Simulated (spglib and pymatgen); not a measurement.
Simulated powder pattern, Co Kα, λ = 1.79026 Å (kinematic, ideal powder, no thermal factors, no anomalous dispersion; the 14 strongest lines at most, above 1 %, up to 2θ = 90°):

```json
[
 {"2θ (°)": "15.43", "I/Imax (%)": "94"},
 {"2θ (°)": "25.33", "I/Imax (%)": "8.4"},
 {"2θ (°)": "36.13", "I/Imax (%)": "6.2"},
 {"2θ (°)": "44.64", "I/Imax (%)": "16"},
 {"2θ (°)": "47.51", "I/Imax (%)": "100"},
 {"2θ (°)": "52.02", "I/Imax (%)": "20"},
 {"2θ (°)": "54.60", "I/Imax (%)": "9.1"},
 {"2θ (°)": "55.44", "I/Imax (%)": "26"},
 {"2θ (°)": "58.72", "I/Imax (%)": "6.3"},
 {"2θ (°)": "61.11", "I/Imax (%)": "9.4"},
 {"2θ (°)": "61.90", "I/Imax (%)": "7.7"},
 {"2θ (°)": "67.24", "I/Imax (%)": "5.4"},
 {"2θ (°)": "82.27", "I/Imax (%)": "24"},
 {"2θ (°)": "84.35", "I/Imax (%)": "6.7"}
]
```

### Question
Pick the candidate that matches the pattern.
A) Ti6Si7Ni16, Fm-3m (No. 225), a = b = c = 11.0893 Å, α = β = γ = 90.00°
B) Mg4CuNi, P6₂22 (No. 180), a = b = 5.1654 Å, c = 13.3589 Å, α = β = 90.00°, γ = 120.00°
C) Ti2(Ni7B2)3, Fm-3m (No. 225), a = b = c = 10.3846 Å, α = β = γ = 90.00°
D) Mg3TiNi2, Fd-3m, origin choice 1 (No. 227), a = b = c = 11.5459 Å, α = β = γ = 90.00°

### Answer
D, Mg3TiNi2, Fd-3m, origin choice 1 (No. 227), a = b = c = 11.5459 Å, α = β = γ = 90.00°

Other candidates: Ti6Si7Ni16, DFT-relaxed, Materials Project mp-3337; Mg4CuNi, DFT-relaxed, Materials Project mp-1222193; Ti2(Ni7B2)3, DFT-relaxed, Materials Project mp-1193180.

Coordinates from mp-1191806 of the Materials Project (computed, not measured). (spglib and pymatgen; tolerance 0.01 Å.)
